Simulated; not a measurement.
The O3–H9 bond of CH6GeO (SMILES [CH3][GeH2][OH]) is stretched (multiplicity 1, the rest rigid).
Geometry at rest (charge 0, multiplicity 1):
```xyz
9

Ge    -0.096     0.340     0.084
C      1.659    -0.530     0.117
O     -1.333    -0.801    -0.554
H     -0.145     1.512    -0.907
H     -0.512     0.794     1.503
H      1.648    -1.379     0.801
H      2.424     0.174     0.449
H      1.914    -0.884    -0.881
H     -1.544    -1.508     0.064
```

Correlated levels freeze the cores. Filled d and f shells under p-block atoms count as core.

Codes used: the program.

Energies above the point at 0.962 Å (the B3LYP-D3(BJ) bond length), FIC-MRCISD+Q on CASSCF(4,3)/cc-pVDZ (kcal/mol): 7.70 at 0.866 Å; 4.17 at 1.058 Å; 113.10 at 3.078 Å.

Q: Take the last value as the depth D of a Morse curve D(1 − e^(−a(R − R₀)))², fit a and R₀ to the two near points, and test it at 1.298 and 1.683 Å.

A: 
With D = 113.1, both near points (counted from the curve's value at 0.962 Å) are met by a = 2.32 Å⁻¹ and R₀ = 0.966 Å, so k = 2Da² = 1213 kcal/(mol Å²). The curve then gives 32.6 and 74.2 kcal/mol; the level itself gives 33.4 and 78.7, so Morse is off by -0.7 and -4.5.

Doubts at one or more of the structures used: active orbitals that take no part (FIC-MRCISD+Q on CASSCF(4,3)/cc-pVDZ).
